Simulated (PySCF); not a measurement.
Gas-phase reaction: 2 SiH2F + F2 + 2 SiF2 ⇌ 4 SiHF2

Energies from PySCF, thermal terms from the rigid-rotor harmonic-oscillator model, ideal gas at 1 bar. † marks an energy on the PBE0/def2-TZVP geometry and frequencies; other levels use their own. MP2 and CCSD(T) freeze the core. 6-31G* has spherical d functions here. Open shells (unrestricted): SiH2F (multiplicity 2), SiHF2 (multiplicity 2); the rest are closed-shell singlets. B3LYP is the form with VWN-RPA correlation. SiH2F, SiHF2: computed as isolated molecules; such fragments, hydroxides, amides, oligomers or adducts are transient or little studied in the gas. MP2 isn't extrapolated to the basis-set limit; its ΔH°(298 K) is -717.7 kJ in def2-SVP and -781.2 kJ in def2-TZVPP. CCSD(T) isn't extrapolated to the basis-set limit; its ΔH°(298 K) is -647.8 kJ in def2-SVP and -715.6 kJ in def2-TZVPP. The harmonic model lacks anharmonicity and excited electronic states, which grow with temperature; levels with a mode under 35 cm⁻¹ are left out.

```csv
level,"ΔE electronic, kJ","ΔH°(298 K), kJ","ΔS°(298 K), J/K","ΔG°(2500 K), kJ"
B3LYP/6-31G*,-674,-665,-128,-366
CCSD(T)/def2-TZVPP†,-725,-716,-127,-417
HF/def2-TZVP†,-878,-869,-127,-570
M06-2X/def2-TZVP†,-773,-764,-127,-465
MP2/def2-SVP†,-727,-718,-127,-419
PBE/def2-TZVP†,-698,-689,-127,-391
PBE0/def2-SVP†,-697,-688,-127,-389
PBE0/def2-TZVP,-749,-740,-127,-442
r2SCAN/def2-TZVP†,-786,-777,-127,-479
ωB97M-V/def2-TZVP†,-698,-689,-127,-390
ωB97X-V/def2-TZVP†,-732,-723,-127,-424
```
ΔH° is lowest at HF/def2-TZVP† and highest at B3LYP/6-31G*. No reference value is set beside these.
